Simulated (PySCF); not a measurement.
Gas-phase reaction: GaCl₂NH₂ + Ga₂H₆ ⇌ GaNH₂ + 6 H + 2 GaCl

Computed with PySCF and rigid-rotor harmonic-oscillator thermochemistry at 1 bar. † marks an energy on the PBE0/def2-TZVP geometry and frequencies; other levels use their own. MP2 freezes the core. 6-31G* has spherical d functions here. Open shells (unrestricted): H (multiplicity 2); the rest are closed-shell singlets. Ga: all electrons, no relativistic terms. GaCl₂NH₂, Ga₂H₆, GaNH₂: computed as isolated molecules; such fragments, hydroxides, amides, oligomers or adducts are transient or little studied in the gas. MP2 isn't extrapolated to the basis-set limit. Warning, point group unlike the PBE0 one: GaCl₂NH₂ (PBE/def2-SVP).

MP2/def2-SVP† gives ΔH°(298 K) = 1371 kJ.

Q: What do PBE0/def2-TZVP, HF/6-31G*, PBE/def2-SVP give?

A: PBE0/def2-TZVP: 1392 kJ; HF/6-31G*: 1067 kJ; PBE/def2-SVP: 1353 kJ. For scale, ΔH°(298 K) is 1371 kJ at this level, 1419 kJ at ωB97M-V/def2-TZVP†, and runs from 1067 to 1601 kJ over the 19 levels computed.
